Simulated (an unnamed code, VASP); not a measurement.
# Cross-check of TaTi7N8 (random alloy of the rock-salt TiN-TaN line, x = 0.125) between VASP and the unnamed code

Wanted: the spread between two codes on one cell, functional and k mesh. Of the first pair: The structure shown is the start of the unnamed-code relaxation below; VASP solves that cell, so the two are compared at the walk's first step.

Main program and level: unnamed code; plane waves, with VASP 6.6.1 beside it; PBE.

## 1. Starting point

The cell holds 64 atoms: 28 Ti, 32 N and 4 Ta. Its edges and angles: a = 8.543 Å, b = 8.543 Å, c = 8.543 Å, α = 90.0°, β = 90.0°, γ = 90.0°. It derives from TiN (rock-salt TiN-TaN), repeated 2×2×2. Rock-salt TiN-TaN: 64 atoms, 4 of 32 Ti sites given to Ta at random, cell and internal coordinates interpolated linearly between the end members (Vegard's rule); (so at first; earlier steps may have moved the atoms), displaced by a Gaussian of 0.02 A. Lattice constants are starting values near those of PBE.

Coordinates:

```xyz
64
Lattice="8.5425 0.0000 0.0000 0.0000 8.5425 0.0000 0.0000 0.0000 8.5425" Properties=species:S:1:pos:R:3 pbc="T T T"
Ti    0.0325    8.5303    8.5319
Ti    0.0349    2.1204    2.1420
Ti    2.1292    8.5348    2.1583
Ti    2.1365    2.1472    8.5205
Ti    0.0180    8.5288    4.2688
Ti    8.5287    2.1277    6.3931
Ti    2.1132    0.0047    6.4401
Ti    2.1207    2.1695    4.2723
Ti    0.0024    4.2836    0.0060
Ti    8.5383    6.4186    2.1524
Ti    2.1583    6.4373    0.0437
Ti    0.0032    4.2888    4.2776
Ti    0.0046    6.4221    6.4024
Ti    2.1596    6.4105    4.2637
Ti    4.2643    0.0009    8.5301
Ti    4.2793    2.1475    2.1138
Ti    6.4016    0.0007    2.1082
Ti    6.4139    2.1094    8.5417
Ti    4.2707    8.5270    4.2967
Ti    6.3823    0.0110    6.4228
Ti    4.2818    4.2740    0.0015
Ti    4.2650    6.3582    2.1564
Ti    6.4041    4.2689    2.1360
Ti    6.4118    6.4010    0.0099
Ti    4.3151    4.2333    4.2584
Ti    4.2721    6.4023    6.4335
Ti    6.3814    4.2775    6.4170
Ti    6.4182    6.4117    4.2769
N     2.1142    0.0173    8.4965
N     2.1307    2.1648    2.0944
N     8.5205    8.5391    2.1180
N     0.0229    2.1536    0.0101
N     2.1169    8.5371    4.2818
N     2.1187    2.1222    6.4066
N     0.0149    8.5387    6.3891
N     8.5298    2.1395    4.3133
N     2.1286    4.2484    8.5355
N     2.1542    6.4126    2.1533
N     8.5365    4.2810    2.1341
N     8.5146    6.3780    8.5324
N     2.0952    4.2651    4.2878
N     2.1316    6.4106    6.4151
N     0.0075    4.2737    6.4294
N     8.5297    6.4153    4.2728
N     6.4208    8.5335    0.0245
N     6.4103    2.1504    2.1166
N     4.2776    0.0169    2.1185
N     4.2390    2.1581    0.0082
N     6.4463    8.5053    4.2959
N     6.4241    2.1320    6.3948
N     4.2588    0.0104    6.3840
N     4.2692    2.1530    4.2863
N     6.4193    4.2759    0.0137
N     6.4506    6.4157    2.1337
N     4.2488    4.2609    2.1157
N     4.2677    6.4266    0.0043
N     6.4249    4.3218    4.2663
N     6.4012    6.4205    6.4005
N     4.2971    4.2690    6.3945
N     4.2698    6.4301    4.2787
Ta    2.1205    4.2963    2.1459
Ta    2.1396    4.2736    6.3935
Ta    4.3038    2.1424    6.3829
Ta    6.4229    2.1366    4.2675
```

## 2. The unnamed code: relaxation, PBE

The unnamed code runs on its default PAW (the set named soft_2) files.

The two programs are compared at the cell with which this relaxation starts, whose forces are those of its first step.

Contents of input.yaml:

```yaml
crystal:
  lattice:
    - [8.5425, 0.0, 0.0]
    - [0.0, 8.5425, 0.0]
    - [0.0, 0.0, 8.5425]
  atoms:
    - { symbol: Ti, position: [0.0038, 0.99857, 0.99876] }
    - { symbol: "N", position: [0.24749, 0.00203, 0.99461] }
    - { symbol: Ti, position: [0.00409, 0.24822, 0.25075] }
    - { symbol: "N", position: [0.24942, 0.25342, 0.24518] }
    - { symbol: Ti, position: [0.24925, 0.9991, 0.25265] }
    - { symbol: "N", position: [0.99742, 0.9996, 0.24794] }
    - { symbol: Ti, position: [0.2501, 0.25136, 0.99742] }
    - { symbol: "N", position: [0.00268, 0.25211, 0.00118] }
    - { symbol: Ti, position: [0.00211, 0.9984, 0.49971] }
    - { symbol: "N", position: [0.24781, 0.99937, 0.50124] }
    - { symbol: Ti, position: [0.99838, 0.24907, 0.74839] }
    - { symbol: "N", position: [0.24802, 0.24843, 0.74997] }
    - { symbol: Ti, position: [0.24738, 0.00055, 0.75389] }
    - { symbol: "N", position: [0.00174, 0.99955, 0.74792] }
    - { symbol: Ti, position: [0.24825, 0.25396, 0.50012] }
    - { symbol: "N", position: [0.99851, 0.25045, 0.50492] }
    - { symbol: Ti, position: [0.00028, 0.50145, 0.0007] }
    - { symbol: "N", position: [0.24918, 0.49733, 0.99918] }
    - { symbol: Ti, position: [0.99951, 0.75137, 0.25196] }
    - { symbol: "N", position: [0.25218, 0.75067, 0.25207] }
    - { symbol: Ta, position: [0.24823, 0.50293, 0.2512] }
    - { symbol: "N", position: [0.9993, 0.50114, 0.24982] }
    - { symbol: Ti, position: [0.25265, 0.75356, 0.00512] }
    - { symbol: "N", position: [0.99673, 0.74662, 0.99882] }
    - { symbol: Ti, position: [0.00037, 0.50205, 0.50074] }
    - { symbol: "N", position: [0.24527, 0.49928, 0.50194] }
    - { symbol: Ti, position: [0.00054, 0.75178, 0.74948] }
    - { symbol: "N", position: [0.24953, 0.75044, 0.75096] }
    - { symbol: Ta, position: [0.25046, 0.50028, 0.74843] }
    - { symbol: "N", position: [0.00088, 0.50029, 0.75264] }
    - { symbol: Ti, position: [0.25281, 0.75043, 0.49912] }
    - { symbol: "N", position: [0.9985, 0.75099, 0.50018] }
    - { symbol: Ti, position: [0.49919, 0.0001, 0.99855] }
    - { symbol: "N", position: [0.75163, 0.99895, 0.00287] }
    - { symbol: Ti, position: [0.50094, 0.25139, 0.24744] }
    - { symbol: "N", position: [0.7504, 0.25173, 0.24777] }
    - { symbol: Ti, position: [0.74938, 8.0e-05, 0.24679] }
    - { symbol: "N", position: [0.50074, 0.00198, 0.24799] }
    - { symbol: Ti, position: [0.75082, 0.24693, 0.99991] }
    - { symbol: "N", position: [0.49622, 0.25263, 0.00096] }
    - { symbol: Ti, position: [0.49994, 0.99819, 0.50298] }
    - { symbol: "N", position: [0.75461, 0.99565, 0.50289] }
    - { symbol: Ta, position: [0.50381, 0.25079, 0.74719] }
    - { symbol: "N", position: [0.75202, 0.24958, 0.74859] }
    - { symbol: Ti, position: [0.74712, 0.00129, 0.75186] }
    - { symbol: "N", position: [0.49854, 0.00122, 0.74732] }
    - { symbol: Ta, position: [0.75188, 0.25011, 0.49956] }
    - { symbol: "N", position: [0.49976, 0.25203, 0.50176] }
    - { symbol: Ti, position: [0.50124, 0.50032, 0.00018] }
    - { symbol: "N", position: [0.75145, 0.50054, 0.0016] }
    - { symbol: Ti, position: [0.49927, 0.7443, 0.25243] }
    - { symbol: "N", position: [0.75512, 0.75103, 0.24977] }
    - { symbol: Ti, position: [0.74968, 0.49972, 0.25004] }
    - { symbol: "N", position: [0.49737, 0.49879, 0.24767] }
    - { symbol: Ti, position: [0.75058, 0.74931, 0.00116] }
    - { symbol: "N", position: [0.49959, 0.75231, 0.0005] }
    - { symbol: Ti, position: [0.50513, 0.49556, 0.49849] }
    - { symbol: "N", position: [0.75211, 0.50592, 0.49942] }
    - { symbol: Ti, position: [0.5001, 0.74947, 0.75312] }
    - { symbol: "N", position: [0.74933, 0.75159, 0.74925] }
    - { symbol: Ti, position: [0.74702, 0.50073, 0.75118] }
    - { symbol: "N", position: [0.50303, 0.49974, 0.74855] }
    - { symbol: Ti, position: [0.75132, 0.75056, 0.50066] }
    - { symbol: "N", position: [0.49983, 0.75272, 0.50087] }
kpoints:
  mp_grid: { grid: [2, 2, 2] }
hamiltonian:
  xc: pbe
scf:
  occupations: { method: fermi_dirac, width: 0.1 }
output:
  forces: true
relax:
  f_tol: 0.04
  max_steps: 150
  cell: {}
```

Run with:

```console
$ dft run input.yaml --threads 4 --pin off --max-ram 8192MiB --backend cpu --events-out ev --progress --plain --runs-dir out
```

Numbers of over 12 decimals in the logs are rounded to 6 here.

Log:

```text
Engine: dft, aarch64-unknown-linux-gnu
Pseudopotentials: kind: paw
Pseudopotential: Ti, paw, valence charge 12, recommended cutoff 420 eV (normal), Ti.paw
Pseudopotential: N, paw, valence charge 5, recommended cutoff 420 eV (normal), N.paw
Pseudopotential: Ta, paw, valence charge 13, recommended cutoff 420 eV (normal), Ta.paw
Functional definition: PBE
  parameter kappa = 0.804
  parameter beta = 0.066725
  exchange = pbe_x(kappa = kappa, mu = beta*pi^2/3)
  correlation = pbe_c(beta = beta)
Crystal: 64 atoms, lattice volume = 623.383 Å³
Basis set: ecut = 420 eV, 12149 PW (Γ), exchange–correlation on 120×120×120 points (8 copies of the dense FFT grid, shifted against one another)
Bands: 338, of which v1, the nominal top of the filled ones, is band 274 counted from 1 (273 counted from 0)
Symmetry: 1 space group operations
Space group: P1 (ITA 1), of the structure as read, at distance tolerance 8.5e-5 Å
k-points: 8
Non-local potential: Ti, projectors of the file, l = 0: 3, l = 1: 2, l = 2: 3, l = 3: 1
Non-local potential: N, projectors of the file, l = 0: 2, l = 1: 2, l = 2: 1
Non-local potential: Ta, projectors of the file, l = 0: 3, l = 1: 2, l = 2: 2, l = 3: 1
PAW form: soft (Blöchl's): semilocal exchange-correlation on the pseudo side does not see the compensation charge
PAW one-centre angular grid: Ti, 590 points (default); XC on 64 Gauss nodes
PAW one-centre angular grid: N, 110 points (default); XC on 64 Gauss nodes
PAW one-centre angular grid: Ta, 590 points (default); XC on 64 Gauss nodes
Initial density: superposition of atomic densities (neutral atoms: chi_scale 0, normalization atom), corrected by the library's trained network
Initial wavefunctions: pseudopotential atomic-orbital guess
Functional: x = pbe(κ = 0.804, μ = 0.219515), c = pbe(β = 0.066725)
SCF iter   1: F=—  HF=-122112.295273 eV  |F-HF|=—  |Δ(HF+E_count)|=         —  Δρ=3.21e-3  dr2=1.34e-1  ethr=1.77e-3  ⟨swp⟩=4.0  Hψ=9769  notcnv=0
preconditioner: auto → Kerker (q_TF=auto, 2.670 Å⁻¹)  [metal: Δε(μ)=0.029 eV  Ē_g=8.458 eV  σ=0.100 eV  W_gap=0.07  n_scr=202 (ndim 8)  ℏωp=25.4 eV  f_vac=0.000  D(μ)=19.79/eV (n_scr^D=146)]
SCF iter   2: F=—  HF=-122112.286464 eV  |F-HF|=—  |Δ(HF+E_count)|=   8.81e-3  Δρ=1.63e-3  dr2=4.29e-2  ethr=2.45e-5  ⟨swp⟩=1.5  Hψ=3282  notcnv=0
SCF iter   3: F=—  HF=-122112.285751 eV  |F-HF|=—  |Δ(HF+E_count)|=   7.13e-4  Δρ=3.05e-4  dr2=2.84e-3  ethr=7.83e-6  ⟨swp⟩=1.5  Hψ=2801  notcnv=0
SCF iter   4: F=—  HF=-122112.285497 eV  |F-HF|=—  |Δ(HF+E_count)|=   2.53e-4  Δρ=1.17e-4  dr2=3.09e-4  ethr=5.18e-7  ⟨swp⟩=2.0  Hψ=3332  notcnv=0
SCF iter   5: F=—  HF=-122112.285449 eV  |F-HF|=—  |Δ(HF+E_count)|=   4.80e-5  Δρ=3.72e-5  dr2=1.63e-5  ethr=5.64e-8  ⟨swp⟩=2.0  Hψ=3450  notcnv=0
SCF iter   6: F=—  HF=-122112.279506 eV  |F-HF|=—  |Δ(HF+E_count)|=   5.94e-3  Δρ=2.39e-5  dr2=2.79e-6  ethr=2.98e-9  ⟨swp⟩=2.9  Hψ=5069  notcnv=0
SCF iter   7: F=-122112.279506 eV  HF=-122112.279506 eV  |F-HF|=5.88e-8  |Δ(HF+E_count)|=   5.74e-7  Δρ=4.26e-6  dr2=9.34e-8  ethr=1.82e-11  ⟨swp⟩=3.0  Hψ=9944  notcnv=0
SCF 1 converged in 7 iterations: F = -122112.279506 eV  dr2 = 9.34e-8
  greatest PAW one-centre occupation: 0.999 electrons in one spin orbital (limit 2), on the Ta atom at site 42 (counted from 0), in its partial waves of l = 0
relax step   1: F+E_penalty+E_count = -122112.27950623 eV  Δ(F+E_penalty+E_count) = +0.000e0 eV  max|allowed force component| = 1.009e0 eV/Å  Δτ_max = 0.0000 Å  P = +0.599 GPa  Ω = 623.383 Å³  (7 SCF iters, dr2 threshold 1.00e-7 eV, accepted)
Crystal: 64 atoms, lattice volume = 623.919 Å³
Initial density: handed on by an earlier stage of this run
Initial wavefunctions: those handed on with the density
iter 1 solved again at ethr=1.02e-4 eV; its pass at ethr=3.10e-3 eV (dr2=5.58e-1 eV) is discarded
SCF iter   1: F=—  HF=-122112.821407 eV  |F-HF|=—  |Δ(HF+E_count)|=         —  Δρ=5.46e-3  dr2=5.51e-1  ethr=1.02e-4  ⟨swp⟩=1.8  Hψ=11497  notcnv=0
preconditioner: auto → Kerker (q_TF=auto, 2.670 Å⁻¹)  [metal: Δε(μ)=0.010 eV  Ē_g=8.451 eV  σ=0.100 eV  W_gap=0.02  n_scr=202 (ndim 8)  ℏωp=25.4 eV  f_vac=0.000  D(μ)=20.05/eV (n_scr^D=146)]
SCF iter   2: F=—  HF=-122112.787857 eV  |F-HF|=—  |Δ(HF+E_count)|=   3.35e-2  Δρ=2.85e-3  dr2=1.92e-1  ethr=1.01e-4  ⟨swp⟩=1.0  Hψ=2704  notcnv=0
SCF iter   3: F=—  HF=-122112.768062 eV  |F-HF|=—  |Δ(HF+E_count)|=   1.98e-2  Δρ=5.54e-4  dr2=8.09e-3  ethr=3.50e-5  ⟨swp⟩=2.0  Hψ=2803  notcnv=0
SCF iter   4: F=—  HF=-122112.766814 eV  |F-HF|=—  |Δ(HF+E_count)|=   1.25e-3  Δρ=2.44e-4  dr2=5.50e-4  ethr=1.48e-6  ⟨swp⟩=2.0  Hψ=3585  notcnv=0
SCF iter   5: F=—  HF=-122112.760085 eV  |F-HF|=—  |Δ(HF+E_count)|=   6.73e-3  Δρ=6.34e-5  dr2=4.44e-5  ethr=1.00e-7  ⟨swp⟩=2.0  Hψ=3979  notcnv=0
[...]
atom  12  N     -0.00001578    -0.00012743     0.00013092
  atom  13  Ti    -0.00038551     0.00041586    -0.00048908
  atom  14  N      0.00005348     0.00005595     0.00002633
  atom  15  Ti     0.00025995    -0.00039372     0.00036488
  atom  16  N     -0.00016009     0.00007085    -0.00009362
  atom  17  Ti    -0.00023014    -0.00037991     0.00001369
  atom  18  N     -0.00000951     0.00022609     0.00028485
  atom  19  Ti     0.00023440    -0.00007308     0.00010695
  atom  20  N     -0.00006396    -0.00017300    -0.00010647
  atom  21  Ta     0.00005506     0.00049020     0.00029612
  atom  22  N     -0.00010291    -0.00014451     0.00006101
  atom  23  Ti     0.00032316    -0.00000397    -0.00022433
  atom  24  N      0.00016309     0.00008028     0.00000500
  atom  25  Ti    -0.00050906    -0.00004235    -0.00013601
  atom  26  N      0.00003202     0.00014270    -0.00028615
  atom  27  Ti     0.00011312     0.00013084    -0.00013059
  atom  28  N     -0.00001106     0.00004030     0.00003642
  atom  29  Ta    -0.00025996    -0.00019162    -0.00001603
  atom  30  N      0.00022274    -0.00009478    -0.00007183
  atom  31  Ti    -0.00007978    -0.00001612     0.00030595
  atom  32  N      0.00015268    -0.00013881     0.00010572
  atom  33  Ti     0.00024236     0.00037584     0.00017766
  atom  34  N     -0.00011234    -0.00005875     0.00004511
  atom  35  Ti    -0.00015640     0.00013505    -0.00015985
[...]
atom  57  Ti     0.00024394     0.00050570    -0.00056358
  atom  58  N     -0.00004489     0.00056680    -0.00009016
  atom  59  Ti    -0.00007991    -0.00007243     0.00020020
  atom  60  N      0.00000404    -0.00008916    -0.00003958
  atom  61  Ti    -0.00002210    -0.00049833    -0.00041823
  atom  62  N     -0.00003741    -0.00007133    -0.00008408
  atom  63  Ti    -0.00018316     0.00013149     0.00003387
  atom  64  N     -0.00007648    -0.00026731     0.00001840
  max |Σ_I F_I| component: 1.07e-5 eV/Å
--- Stress (GPa, compression-positive) ---
       -0.000396       0.000779      -0.000299
        0.000779      -0.000441      -0.000686
       -0.000299      -0.000686       0.000627
  P = ⅓ Tr σ = -0.0001 GPa (-0.001 kbar)
--- Relaxed structure (5 steps of the walk, 5 accepted, 1 SCFs on fresh bases) ---
  F+E_penalty+E_count = -122112.94057177 eV   max|allowed force component| = 8.698e-4 eV/Å   (the final SCF, on the basis selected at the relaxed cell)
  cell:  # Å, volume = 623.2466 Å³
    - [8.541840, 0.00104998, 0.000358695]
    - [0.00104998, 8.541528, 1.923835862379286e-5]
    - [0.000358695, 1.923835862379286e-5, 8.542263]
  atoms:
    - { symbol: Ti, position: [-9.410593505489413e-5, 0.999983, 1.000255] }
    - { symbol: N, position: [0.250035, -0.000153036, 1.000213] }
    - { symbol: Ti, position: [0.00051197, 0.248332, 0.248041] }
    - { symbol: N, position: [0.249635, 0.247070, 0.249595] }
    - { symbol: Ti, position: [0.250074, 1.000119, 0.250000] }
    - { symbol: N, position: [0.999558, 0.999875, 0.249968] }
    - { symbol: Ti, position: [0.248018, 0.245818, 1.001833] }
    - { symbol: N, position: [0.000392433, 0.249951, 0.000638605] }
    - { symbol: Ti, position: [0.00183386, 0.998281, 0.499952] }
    - { symbol: N, position: [0.250020, 0.999612, 0.499955] }
    - { symbol: Ti, position: [1.000262, 0.248318, 0.752204] }
    - { symbol: N, position: [0.247055, 0.246782, 0.750599] }
    - { symbol: Ti, position: [0.248133, -0.00163761, 0.750185] }
    - { symbol: N, position: [-0.000444035, 0.999621, 0.750259] }
    - { symbol: Ti, position: [0.248040, 0.246082, 0.498323] }
    - { symbol: N, position: [1.002445, 0.250047, 0.499559] }
    - { symbol: Ti, position: [-0.00377049, 0.500547, 0.000164811] }
    - { symbol: N, position: [0.250206, 0.500419, 1.000097] }
    - { symbol: Ti, position: [0.998465, 0.752055, 0.249996] }
    - { symbol: N, position: [0.250013, 0.752993, 0.249897] }
    - { symbol: Ta, position: [0.250240, 0.500267, 0.250103] }
    - { symbol: N, position: [0.997448, 0.500614, 0.249945] }
    - { symbol: Ti, position: [0.250094, 0.754188, 0.000103893] }
    - { symbol: N, position: [1.000182, 0.750532, 1.000356] }
    - { symbol: Ti, position: [-0.00192761, 0.502571, 0.500037] }
    - { symbol: N, position: [0.250206, 0.500771, 0.500074] }
    - { symbol: Ti, position: [-0.00161458, 0.752182, 0.750239] }
    - { symbol: N, position: [0.249692, 0.753106, 0.750270] }
    - { symbol: Ta, position: [0.248796, 0.501761, 0.750082453939] }
    - { symbol: N, position: [-0.00263902, 0.500959, 0.750277] }
    - { symbol: Ti, position: [0.250066, 0.754065, 0.500053] }
    - { symbol: N, position: [1.000446, 0.750668, 0.499863] }
    - { symbol: Ti, position: [0.500439, -0.00167926, 1.002098] }
    - { symbol: N, position: [0.750295, 0.999715, 0.000246332] }
    - { symbol: Ti, position: [0.499814, 0.248547, 0.248076] }
    - { symbol: N, position: [0.750681, 0.249665, 0.247608] }
    - { symbol: Ti, position: [0.750257, -0.00151833, 0.248189] }
    - { symbol: N, position: [0.500772, -0.000337113, 0.249951] }
    - { symbol: Ti, position: [0.752091, 0.249992, 1.002103] }
    - { symbol: N, position: [0.499785, 0.250124, 0.00256304] }
    - { symbol: Ti, position: [0.498341, 0.996709, 0.497926] }
    - { symbol: N, position: [0.750195, 0.998028, 0.500049] }
    - { symbol: Ta, position: [0.499972, 0.248918, 0.751688] }
    - { symbol: N, position: [0.752958, 0.249717, 0.753044] }
    - { symbol: Ti, position: [0.752221, -0.00320045, 0.752181] }
    - { symbol: N, position: [0.500822, -0.0020994, 0.750148] }
    - { symbol: Ta, position: [0.751610, 0.250229, 0.498529] }
    - { symbol: N, position: [0.497288, 0.250211, 0.497213] }
    - { symbol: Ti, position: [0.504489, 0.502557, 0.00182764] }
    - { symbol: N, position: [0.750399, 0.501002, 0.000223676] }
    - { symbol: Ti, position: [0.502035, 0.752015, 0.249959] }
    - { symbol: N, position: [0.750440, 0.751061, 0.249616] }
    - { symbol: Ti, position: [0.750277, 0.502373, 0.248408] }
    - { symbol: N, position: [0.503220, 0.500985, 0.249936] }
    - { symbol: Ti, position: [0.750370, 0.750675, 0.000217348] }
    - { symbol: N, position: [0.500293, 0.750626, 0.000601721] }
    - { symbol: Ti, position: [0.502496, 0.504497, 0.498204] }
    - { symbol: N, position: [0.750303, 0.503153, 0.500065] }
    - { symbol: Ti, position: [0.502078, 0.752164, 0.750180] }
    - { symbol: N, position: [0.750746, 0.751084, 0.750640] }
    - { symbol: Ti, position: [0.752136, 0.504244, 0.751956] }
    - { symbol: N, position: [0.503586, 0.503457, 0.750176] }
    - { symbol: Ti, position: [0.750306, 0.750591, 0.500035] }
    - { symbol: N, position: [0.499947, 0.750756, 0.499532] }
```

The job ended after 4.7 min (4 threads of Arm Neoverse V1, shared host; peak memory 4.9 GiB).

In the SCF lines HF is the Harris–Foulkes energy and dr2 the Hartree energy of the density residual, in eV; the loop may stop once dr2 is under the threshold and the program's other checks hold. Hψ counts applications of the Hamiltonian.

[end of part 1 of 2]

[Lines on the potential files, build, host, timing and source positions are cut from VASP's logs without a mark.]

[Logs are printed without paths, hosts, clocks, repeated set-up lines and the standing remarks that a program may print on its own settings, such as how far it seeks lower states.]

[Hosts, paths, dates, database ids (printed as entryN), source tags and the programs' standing remarks are cut or masked in the printed files.]

[VASP runs that did not converge can be left out without a line of their own.]
